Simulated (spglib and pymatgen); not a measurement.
Space group Fm-3m (No. 225); a = b = c = 10.5684 Å, α = β = γ = 90.00°

```json
[
 {"atom": "In", "site": "8c", "symmetry": "-43m", "x": "0.2500", "y": "0.2500", "z": "0.2500"},
 {"atom": "Co", "site": "4a", "symmetry": "m-3m", "x": "0.0000", "y": "0.0000", "z": "0.0000"},
 {"atom": "Co", "site": "32f", "symmetry": ".3m", "x": "0.3865", "y": "0.3865", "z": "0.3865"},
 {"atom": "Co", "site": "48h", "symmetry": "m.m2", "x": "0.0000", "y": "0.1674", "z": "0.1674"},
 {"atom": "B", "site": "24e", "symmetry": "4m.m", "x": "0.0000", "y": "0.0000", "z": "0.2763"}
]
```

**Question.** Describe the stacking of atomic layers parallel to (110) and the surface mesh of an ideal cut.

**Answer.** Surface mesh 7.473 Å × 10.568 Å, angle 90.0°, area 78.98 Å². The stacking repeats (up to a lateral shift) every 3.736 Å. Layers (atoms within 0.1 Å grouped), per mesh:

| layer | height (Å) | atoms | gap to next (Å) |
|---|---|---|---|
| 1 | 0.00 | B2 Co7 In2 | 1.25 |
| 2 | 1.25 | Co5 | 0.44 |
| 3 | 1.68 | B2 Co2 | 0.37 |
| 4 | 2.05 | Co2 B2 | 0.44 |
| 5 | 2.49 | Co5 | 1.25 |

The structure is the DFT-relaxed one (GGA, GGA+U or r2SCAN) of Materials Project entry mp-1194164. By spglib and pymatgen, symprec 0.01 Å.
